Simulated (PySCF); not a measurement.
Gas-phase reaction: 2 SiHF + SiH3 ⇌ SiF2 + Si2H5

Computed with PySCF (xtb for GFN2) and rigid-rotor harmonic-oscillator thermochemistry at 1 bar. † marks an energy on the PBE0/def2-TZVP geometry and frequencies; other levels use their own. MP2 freezes the core. Open shells (unrestricted): SiH3 (multiplicity 2), Si2H5 (multiplicity 2); the rest are closed-shell singlets. GFN2 has no spin-polarisation term. SiHF, Si2H5: computed as isolated molecules; such fragments, hydroxides, amides, oligomers or adducts are transient or little studied in the gas. MP2 isn't extrapolated to the basis-set limit; its ΔH°(298 K) is -288.2 kJ in def2-SVP and -297.7 kJ in def2-TZVPP. The harmonic model lacks anharmonicity and excited electronic states, which grow with temperature; levels with a mode under 35 cm⁻¹ are left out. Internal rotation in Si2H5 is treated as a harmonic vibration of one conformer, which makes the entropy rough.

ΔH° and ΔS° at 298 K: GFN2-xTB -189 kJ, -144 J/K; M06-2X/def2-TZVP† -286 kJ, -146 J/K; MP2/def2-SVP† -288 kJ, -146 J/K; PBE/def2-SVP -299 kJ, -145 J/K; PBE0/def2-QZVP† -305 kJ, -146 J/K.

Q: With the heat capacities included, give log10 K (1 bar) at 500, 800, 1000, 1200, 2500 K from GFN2-xTB, M06-2X/def2-TZVP†, MP2/def2-SVP†, PBE/def2-SVP, PBE0/def2-QZVP†.

A: 
| T (K) | GFN2-xTB | M06-2X/def2-TZVP† | MP2/def2-SVP† | PBE/def2-SVP | PBE0/def2-QZVP† |
|---|---|---|---|---|---|
| 500 | 12.2 | 22.3 | 22.5 | 23.7 | 24.2 |
| 800 | 5.0 | 11.2 | 11.4 | 12.1 | 12.4 |
| 1000 | 2.6 | 7.5 | 7.7 | 8.3 | 8.5 |
| 1200 | 1.0 | 5.1 | 5.3 | 5.8 | 6.0 |
| 2500 | -2.8 | -0.9 | -0.8 | -0.5 | -0.5 |
